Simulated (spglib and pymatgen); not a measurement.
Space group P-3m1 (No. 164); a = 5.3887 Å, b = 5.3887 Å, c = 5.2719 Å, α = 90.00°, β = 90.00°, γ = 120.00°

```csv
atom,site,symmetry,x,y,z
Rb,2d,3m.,0.3333,0.6667,0.2804
Pd,1a,-3m.,0.0000,0.0000,0.0000
C,2c,3m.,0.0000,0.0000,0.3801
```

Compute the powder pattern for Cu Kα radiation (λ = 1.54184 Å).

Simulated powder pattern, Cu Kα, λ = 1.54184 Å (kinematic, ideal powder, no thermal factors, no anomalous dispersion; the 30 strongest lines at most, above 1 %, up to 2θ = 90°):

```tsv
2θ (°)	I/Imax (%)	hkl
16.82	4.5	(0001)
19.02	7.4	(1 0 -1 0)
25.49	100	(0 1 -1 1)+(1 0 -1 1)
33.25	69	(1 1 -2 0)
37.49	4.1	(1 1 -2 1)
39.25	37	(1 0 -1 2)+(0 1 -1 2)
42.36	26	(2 0 -2 1)+(0 2 -2 1)
48.30	1.3	(1 1 -2 2)
52.04	3.1	(0003)
52.37	15	(0 2 -2 2)+(2 0 -2 2)
54.89	23	(1 2 -3 1)+(2 1 -3 1)
55.91	6.8	(1 0 -1 3)+(0 1 -1 3)
59.42	12	(3 0 -3 0)
63.17	9.9	(1 1 -2 3)
63.46	17	(2 1 -3 2)+(1 2 -3 2)
66.62	3.9	(0 2 -2 3)+(2 0 -2 3)
69.81	7.2	(2 2 -4 0)
71.60	1.2	(0004)
74.86	1.6	(0 1 -1 4)+(1 0 -1 4)
75.66	9.0	(3 1 -4 1)+(1 3 -4 1)
76.52	5.3	(2 1 -3 3)+(1 2 -3 3)
81.26	5.1	(1 1 -2 4)
82.88	4.6	(3 0 -3 3)+(0 3 -3 3)
83.14	8.0	(1 3 -4 2)+(3 1 -4 2)
84.41	1.2	(2 0 -2 4)+(0 2 -2 4)
85.18	3.4	(0 4 -4 1)+(4 0 -4 1)
```

The structure is the DFT-relaxed one (GGA, GGA+U or r2SCAN) of Materials Project entry mp-10918. By spglib and pymatgen, symprec 0.01 Å.
